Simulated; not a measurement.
A self-consistent single point of SrTe (Fm-3m, 2 atoms in the cell) with the unnamed code.

Level of theory: PBEsol, default PAW files made with PBE (plane waves; the unnamed code).

```xyz
2
Lattice="0.0000 3.3558 3.3558 3.3558 0.0000 3.3558 3.3558 3.3558 0.0000" Properties=species:S:1:pos:R:3 pbc="T T T"
Sr     0.0000     0.0000     0.0000
Te     3.3558     3.3558     3.3558
```

Reference input (self-consistent single point, DFT, PBE0, plane waves, default PAW files made with PBE): basis.ecutwfc = 420 eV; kpoints.mp_grid.grid = 6 6 6; hamiltonian.xc = pbe0; hamiltonian.pseudopotentials = {kind: paw} (the program's default PAW files); scf.occupations.method = gaussian; scf.occupations.width = 0.02 eV. This run's input differs from it in these lines:

Input for the unnamed code:
```diff
@@ -14,3 +14,3 @@
 hamiltonian:
-  xc: pbe0
+  xc: pbesol
   pseudopotentials: { kind: paw }
```

The program printed (abridged):

```
SCF iter   1: F=—  HF=-10397.193910 eV  |F-HF|=—  |Δ(HF+E_count)|=         —  Δρ=1.92e-3  dr2=3.80e-3  ethr=1.77e-3  ⟨swp⟩=9.3  Hψ=1792  notcnv=0
all-band conjugate gradients solve this SCF's bands
preconditioner: auto → none
SCF iter   2: F=—  HF=-10397.193221 eV  |F-HF|=—  |Δ(HF+E_count)|=   6.89e-4  Δρ=7.32e-4  dr2=2.37e-4  ethr=1.46e-5  ⟨swp⟩=3.6  Hψ=745  notcnv=0
SCF iter   3: F=—  HF=-10397.193319 eV  |F-HF|=—  |Δ(HF+E_count)|=   9.79e-5  Δρ=2.99e-4  dr2=4.12e-5  ethr=9.12e-7  ⟨swp⟩=1.2  Hψ=292  notcnv=0
SCF iter   4: F=—  HF=-10397.193341 eV  |F-HF|=—  |Δ(HF+E_count)|=   2.25e-5  Δρ=2.02e-5  dr2=4.85e-7  ethr=1.58e-7  ⟨swp⟩=2.0  Hψ=325  notcnv=0
iter 5 did not close the SCF: its close was put off for the readings that it lacked (scf_convergence_deferred on its scf_iter line)
SCF iter   5: F=-10397.193341 eV  HF=-10397.193341 eV  |F-HF|=2.98e-10  |Δ(HF+E_count)|=   1.19e-7  Δρ=3.59e-6  dr2=5.97e-9  ethr=1.86e-9  ⟨swp⟩=2.1  Hψ=413  notcnv=0
SCF iter   6: F=-10397.193341 eV  HF=-10397.193341 eV  |F-HF|=6.55e-11  |Δ(HF+E_count)|=   3.34e-9  Δρ=7.34e-7  dr2=2.28e-10  ethr=2.30e-11  ⟨swp⟩=3.8  Hψ=1263  notcnv=0
SCF 1 converged in 6 iterations: F = -10397.193341 eV  dr2 = 2.28e-10
Free energy (F): -10397.193341 eV
Internal energy: -10397.193341 eV  (E = F + TS)
E sigma→0 (E₀):  -10397.193341 eV
Fermi energy:    7.187705 eV
--- Forces (eV/Å), atoms counted from 1 ---
  atom   1  Sr     0.00000000    -0.00000000    -0.00000000
  atom   2  Te    -0.00000000     0.00000000    -0.00000000
--- Stress (GPa, compression-positive) ---
       -1.519684      -0.000000       0.000000
       -0.000000      -1.519684       0.000000
       -0.000000      -0.000000      -1.519684
  P = ⅓ Tr σ = -1.5197 GPa (-15.197 kbar)
  The stress holds the Pulay correction. Without it, at fixed plane waves, as pw.x and ABINIT print it: P = -1.5316 GPa
```

The run converged in 6 iterations. Against the reference run the pressure goes from -0.27 to -1.52 GPa and the gap on the mesh goes from 3.146 to 1.691 eV. The full log also holds: “iter 5 did not close the SCF: its close was put off for the readings that it lacked (scf_convergence_deferred on its scf_iter line)”.

The starting cell comes from a database of computed structures (which also holds hypothetical and non-ambient phases and stackings), without a prior relaxation at this level. Spin-orbit coupling is off. The unnamed code's pressure includes its estimate of the finite-basis (Pulay) stress.
